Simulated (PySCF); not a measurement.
Gas-phase reaction: Li₂O + H + OH → 2 LiOH

Energies from PySCF, thermal terms from the rigid-rotor harmonic-oscillator model, ideal gas at 1 bar. 'Table' is the NASA 1993 thermochemical table (part measured, part estimated). † marks an energy on the PBE0/def2-TZVP geometry and frequencies. Open shells (unrestricted): H (multiplicity 2), OH (multiplicity 2); the rest are closed-shell singlets. Spin-orbit splitting is ignored; it lowers the true energy and changes the entropy of OH. The table's entry may be an old estimate for Li₂O, OH, LiOH (not checked at source).

M06-2X/def2-TZVP† gives ΔH°(298 K) = -568.0 kJ.

Task: What does r2SCAN/def2-TZVP† give, and where does the table lie?

Result: r2SCAN/def2-TZVP†: -550.7 kJ. Table: -559.0 kJ.
